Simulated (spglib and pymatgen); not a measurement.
```yaml
crystal:
  lattice:
    - [1.98065, 1.14353, 13.03344]
    - [-1.98065, 1.14353, 13.03344]
    - [0.00000, -2.28705, 13.03344]
  atoms:
    - { symbol: Sm, position: [0.74900, 0.74900, 0.74900] }
    - { symbol: Sm, position: [0.25100, 0.25100, 0.25100] }
    - { symbol: Sm, position: [0.50000, 0.50000, 0.50000] }
    - { symbol: Ho, position: [0.00000, 0.00000, 0.00000] }
    - { symbol: S, position: [0.62774, 0.62774, 0.62774] }
    - { symbol: S, position: [0.37226, 0.37226, 0.37226] }
    - { symbol: S, position: [0.87554, 0.87554, 0.87554] }
    - { symbol: S, position: [0.12446, 0.12446, 0.12446] }
```

Q: Write the same structure as an XYZ file.

A: 
```xyz
8
Lattice="1.9806 1.1435 13.0334 -1.9806 1.1435 13.0334 0.0000 -2.2871 13.0334" Properties=species:S:1:pos:R:3 pbc="T T T"
Sm     0.0000     0.0000    29.2860
Sm     0.0000     0.0000     9.8143
Sm     0.0000     0.0000    19.5502
Ho     1.9806     1.1435    13.0334
S      0.0000     0.0000    24.5450
S      0.0000     0.0000    14.5554
S      0.0000     0.0000    34.2338
S      0.0000     0.0000     4.8665
```

The structure is the DFT-relaxed one (GGA, GGA+U or r2SCAN) of Materials Project entry mp-1219190. Analysis: spglib and pymatgen, 0.01 Å.
